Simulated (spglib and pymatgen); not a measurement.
```cif
data_Mg6Pd2
_chemical_formula_sum 'Mg6 Pd2'
_space_group_name_H-M_alt 'P63/mmc'
_space_group_IT_number 194
_space_group_name_Hall '-P 6c 2c'
_cell_length_a 4.63487
_cell_length_b 4.63487
_cell_length_c 8.30473
_cell_angle_alpha 90.000
_cell_angle_beta 90.000
_cell_angle_gamma 120.000
loop_
_atom_site_label
_atom_site_type_symbol
_atom_site_symmetry_multiplicity
_atom_site_Wyckoff_symbol
_atom_site_fract_x
_atom_site_fract_y
_atom_site_fract_z
_atom_site_occupancy
Mg1 Mg 2 b 0.00000 0.00000 0.25000 1
Mg2 Mg 4 f 0.66667 0.33333 0.07606 1
Pd1 Pd 2 c 0.33333 0.66667 0.25000 1
```

Problem. List the strongest reflections for Cu Kα radiation (λ = 1.54184 Å).

Solution. Simulated powder pattern, Cu Kα, λ = 1.54184 Å (kinematic, ideal powder, no thermal factors, no anomalous dispersion; the 30 strongest lines at most, above 1 %, up to 2θ = 90°):

```tsv
2θ (°)	I/Imax (%)	hkl
21.40	47	(0002)
22.15	35	(1 0 -1 0)
24.63	100	(1 0 -1 1)
30.99	2.1	(1 0 -1 2)
38.86	93	(1 1 -2 0)
39.55	98	(1 0 -1 3)
43.59	8.8	(0004)
44.79	39	(1 1 -2 2)
45.18	5.1	(2 0 -2 0)
46.55	17	(2 0 -2 1)
56.65	32	(2 0 -2 3)
59.81	20	(1 1 -2 4)
60.31	5.6	(1 0 -1 5)
61.08	3.9	(2 1 -3 0)
62.20	14	(2 1 -3 1)
67.69	5.4	(0006)
70.37	15	(3 0 -3 0)
70.82	32	(2 1 -3 3)
72.19	2.3	(1 0 -1 6)
74.10	3.1	(2 0 -2 5)
74.51	8.0	(3 0 -3 2)
80.90	19	(1 1 -2 6)
83.41	9.0	(2 2 -4 0)
85.16	1.5	(2 0 -2 6)
85.31	3.8	(1 0 -1 7)
86.54	6.8	(3 0 -3 4)
86.98	4.3	(2 1 -3 5)
87.38	5.4	(2 2 -4 2)
87.65	1.4	(3 1 -4 0)
88.64	5.4	(3 1 -4 1)
```

The structure is the DFT-relaxed one (GGA, GGA+U or r2SCAN) of Materials Project entry mp-1079229. (spglib and pymatgen; tolerance 0.01 Å.)
